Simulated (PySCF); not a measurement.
Gas-phase reaction: ZnI₂ + Cl₂ ⇌ Zn + 2 ICl

Computed with PySCF and rigid-rotor harmonic-oscillator thermochemistry at 1 bar. † marks an energy on the PBE0/def2-TZVP geometry and frequencies; other levels use their own. MP2 freezes the core. All species are closed-shell singlets. I: scalar-relativistic def2 core potential, no spin-orbit coupling. Zn: all electrons, no relativistic terms. MP2 isn't extrapolated to the basis-set limit.

PBE0/def2-QZVP† gives ΔH°(298 K) = 261 kJ.

Question: What do MP2/def2-SVP†, r2SCAN/def2-TZVP†, PBE/def2-SVP give?

Answer: MP2/def2-SVP†: 298 kJ; r2SCAN/def2-TZVP†: 272 kJ; PBE/def2-SVP: 264 kJ. For scale, ΔH°(298 K) is 261 kJ at this level, 256 kJ at ωB97M-V/def2-TZVP†, and runs from 122 to 298 kJ over the 18 levels computed.
